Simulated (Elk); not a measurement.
A self-consistent single point of CuZn (P4mm, 2 atoms in the cell) with Elk.

Method of the run: Elk with PBE, all-electron FP-LAPW, Elk's shipped species files, APW+lo basis with extra local orbitals.

```xyz
2
Lattice="2.9411 0.0000 0.0000 0.0000 2.9411 0.0000 0.0000 0.0000 2.9411" Properties=species:S:1:pos:R:3 pbc="T T T"
Zn     1.4706     1.4706     1.5206
Cu     0.0000     0.0000     0.0000
```

Reference input (self-consistent single point, DFT, PBE, all-electron FP-LAPW, Elk's shipped species files, APW+lo basis with extra local orbitals): xctype = 20; rgkmax = 8; swidth = 0.00367493 Ha; ngridk = 4 4 4; tforce = true; gmaxvr = 18 1/bohr; lmaxapw = 10; lmaxo = 8; nxlo = 2; lorbcnd = true; lradstp = 2; nrmtscf = 2. This run's input differs from it in these lines:

```diff
@@ -13,3 +13,3 @@
 gmaxvr
-  18.0
+  8.0
```

The program printed (abridged):

```
│ Self-consistent loop started │
│ Loop number : 1 │
 total energy                :     -3436.97235745
│ Loop number : 2 │
 total energy                :     -3437.96045883
RMS change in Kohn-Sham potential (target) :   0.3086005487     (  0.1000000000E-05)
Absolute change in total energy (target)   :   0.9881013766     (  0.1000000000E-03)
│ Loop number : 3 │
 total energy                :     -3440.17297388
RMS change in Kohn-Sham potential (target) :   0.2722992462     (  0.1000000000E-05)
Absolute change in total energy (target)   :    2.459540392     (  0.1000000000E-03)
│ Loop number : 4 │
   [... lines left out ...]
Absolute change in total energy (target)   :    7.901793832     (  0.1000000000E-03)
│ Loop number : 98 │
 total energy                :     -3558.95703382
RMS change in Kohn-Sham potential (target) :    7.710857915     (  0.1000000000E-05)
Absolute change in total energy (target)   :    116.8942990     (  0.1000000000E-03)
│ Loop number : 99 │
 total energy                :     -3208.53598771
RMS change in Kohn-Sham potential (target) :    4.660227997     (  0.1000000000E-05)
Absolute change in total energy (target)   :    321.1974714     (  0.1000000000E-03)
│ Loop number : 100 │
Reached self-consistent loops maximum

Energies :
 Fermi                       :      7.24622451201
 total energy                :     -4287.95379492

Density of states at Fermi energy :    286.0850833
 (states/Hartree/unit cell)

Estimated indirect band gap :   0.3303781730E-03
 from k-point     13 to k-point      8
Estimated direct band gap   :   0.3308025814E-02
 at k-point      9

   [... lines left out ...]
 total in muffin-tins        :    55.15430512
 total calculated charge     :    58.97843463
 total charge                :    59.00000000
 error                       :   0.2156537138E-01

│ Self-consistent loop stopped │

Forces :
 species :    1 (Zn)
  atom :    1
   Hellmann-Feynman          :    -0.00000000    0.00000000   -0.21605220
   IBS                       :     0.00000000    0.00000000    7.60911207
   total force               :     0.00000000    0.00000000    7.39305987
   total magnitude           :     7.39305987
 species :    2 (Cu)
  atom :    1
   Hellmann-Feynman          :     0.00000000    0.00000000   -0.53690239
   IBS                       :     0.00000000    0.00000000   -6.85615748
   total force               :     0.00000000    0.00000000   -7.39305987
   total magnitude           :     7.39305987
```

The run ended unconverged after 100 iterations. 

The starting cell has typed, rounded lattice constants, without a prior relaxation at this level. Its lattice was rescaled by up to half a per cent. One atom was moved a little off its site on purpose. Values depend on the basis (sphere radii, cutoffs, local orbitals), which need not be converged.

Cost on one core of a shared machine: roughly 5 min.
